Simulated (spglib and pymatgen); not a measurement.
An unreduced description of a crystal follows.

```
Rb2VCl6
1.0
   -1.68070     3.66857    -5.73843
    3.95446     5.45273    -1.96028
   -1.63849    -2.23627    -9.52575
Cl Rb V
6 2 1
Direct
  0.51009   0.63254   0.47317
  0.04261   0.63254   0.94065
  0.04261   0.63254   0.47317
  0.51009   0.16506   0.47317
  0.57513   0.63254   0.94065
  0.57513   0.10002   0.94065
  0.04261   0.13254   0.45691
  0.04261   0.13254   0.95691
  0.04261   0.63254   0.70691
```

Q: Reduce this cell to its standard setting and name the space group.

A: Cubic, point group m-3m, Pearson symbol cF36; the primitive cell holds 9 atoms. Sites, in one of the equivalent choices of origin:

Space group Fm-3m (No. 225); a = b = c = 9.9210 Å, α = β = γ = 90.00°

```json
[
 {"atom": "Rb", "site": "8c", "symmetry": "-43m", "x": "0.2500", "y": "0.2500", "z": "0.2500"},
 {"atom": "V", "site": "4a", "symmetry": "m-3m", "x": "0.0000", "y": "0.0000", "z": "0.0000"},
 {"atom": "Cl", "site": "24e", "symmetry": "4m.m", "x": "0.0000", "y": "0.0000", "z": "0.2337"}
]
```

The structure is the DFT-relaxed one (GGA, GGA+U or r2SCAN) of Materials Project entry mp-1207222. Analysis: spglib and pymatgen, 0.01 Å.
